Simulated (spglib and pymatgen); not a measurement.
CeSbRh in Pnma

Space group Pnma (No. 62); a = 7.4353 Å, b = 4.6659 Å, c = 7.8108 Å, α = β = γ = 90.00°

| atom | site | symmetry | x | y | z |
|---|---|---|---|---|---|
| Ce | 4c | .m. | 0.0158 | 0.2500 | 0.7003 |
| Sb | 4c | .m. | 0.1854 | 0.2500 | 0.0907 |
| Rh | 4c | .m. | 0.2965 | 0.2500 | 0.4201 |

The cell is strained by -3 % along [001]; perpendicular directions and fractional coordinates are kept.

Give the symmetry of the changed crystal and its independent sites.

Orthorhombic, point group mmm (order 8, from 8), Pearson symbol oP12. (No energy is implied.) Sites in one of the equivalent settings:

Space group Pnma (No. 62); a = 7.435 Å, b = 4.666 Å, c = 7.577 Å, α = 90.00°, β = 90.00°, γ = 90.00°

```tsv
atom	site	symmetry	x	y	z
Ce	4c	.m.	0.0158	0.2500	0.7003
Sb	4c	.m.	0.1854	0.2500	0.0907
Rh	4c	.m.	0.2965	0.2500	0.4201
```

Coordinates from mp-22249 of the Materials Project (computed, not measured). By spglib and pymatgen, symprec 0.01 Å.
